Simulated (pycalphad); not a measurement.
An equivalent pycalphad script:

```python
from pycalphad import Database, equilibrium, calculate, variables as v
import numpy as np
db = Database('COST507.tdb')
comps = ['AL', 'TI', 'VA']
phases = ['AL11TI5', 'AL2TI', 'AL3M_D022', 'ALM_D019', 'ALTI', 'BCC_A2', 'FCC_A1', 'HCP_A3', 'LIQUID']
eq = equilibrium(db, comps, phases, {v.X('TI'): 0.5955, v.T: np.arange(2600, 499, -40), v.P: 101325, v.N: 1}, output=['HM', 'SM'])
```

CALPHAD calculation (pycalphad, COST 507 light-alloy database (1999)), 1 atm. The database dates from 1999; later assessments differ in places, in temperatures and in the compounds included. Phase fractions are per mole of atoms. Kinetics are ignored, which matters at the lower temperatures.

Results at three of the temperatures:

```
T = 2520.00 K, P = 101325 Pa, N = 1 mol of atoms
G = -197836 J/mol, H = 63996 J/mol, S = 103.90 J/(mol K)  (SER reference)
chemical potentials (J/mol): Al -203673, Ti -193872
phase             fraction      x(Al)      x(Ti)
LIQUID              1.0000     0.4045     0.5955
```

```
T = 2240.00 K, P = 101325 Pa, N = 1 mol of atoms
G = -169397 J/mol, H = 52681 J/mol, S = 99.14 J/(mol K)  (SER reference)
chemical potentials (J/mol): Al -177327, Ti -164011
phase             fraction      x(Al)      x(Ti)
LIQUID              1.0000     0.4045     0.5955
```

```
T = 2160.00 K, P = 101325 Pa, N = 1 mol of atoms
G = -161524 J/mol, H = 49449 J/mol, S = 97.67 J/(mol K)  (SER reference)
chemical potentials (J/mol): Al -169998, Ti -155768
phase             fraction      x(Al)      x(Ti)
LIQUID              1.0000     0.4045     0.5955
```

Changes of the phase set, refined by bisection:

```
T (K)     phases above     phases below
------  --------------  ---------------
1905.8          liquid     bcc + liquid
1850.0    bcc + liquid              bcc
1707.8             bcc        bcc + hcp
1681.5       bcc + hcp              hcp
1402.5             hcp   ALM_D019 + hcp
1399.3  ALM_D019 + hcp  ALM_D019 + ALTI
```

Database names, with the compositions (at.%) that they take in these runs: ALM_D019: Ti 60-68 Al 32-40; ALTI: Ti 50-52 Al 48-50.
